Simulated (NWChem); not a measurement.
CH$_{3}$BF$_{2}$O; SMILES COB(F)F

```xyz
8

B     -0.0332     0.5255     0.0000
F     -0.7263     1.6483     0.0000
F      1.2915     0.6096     0.0000
O     -0.6799    -0.6445     0.0000
C     -0.0187    -1.8876     0.0000
H     -0.3193    -2.4573     0.8920
H     -0.3193    -2.4573    -0.8920
H      1.0756    -1.7717     0.0000
```
Atoms are numbered in this order, from 1.

All runs: NWChem. Pople sets run with spherical d functions. Coordinates come from a PBE0/def2-SVP optimisation. B3LYP is NWChem's, with the RPA form of VWN correlation. GIAO values for the isolated, static molecule; σ is the absolute isotropic shielding, δ = σ(reference) − σ with the isolated reference molecule computed at the same levels (11B: boron trifluoride, 13C: tetramethylsilane, 19F: trichlorofluoromethane, 1H: tetramethylsilane, 17O: water).

For level BHandHLYP/pcSseg-1:

- δ F2 (ppm): -115.5
- δ F3 (ppm): -119.2
- δ O4 (ppm): 62.2

Q: Estimate the same quantities for level B3LYP/6-311G**.

A: 
| Quantity | Result |
|---|---|
| δ F2 (ppm) | -138.9 |
| δ F3 (ppm) | -145.0 |
| δ O4 (ppm) | 80.9 |
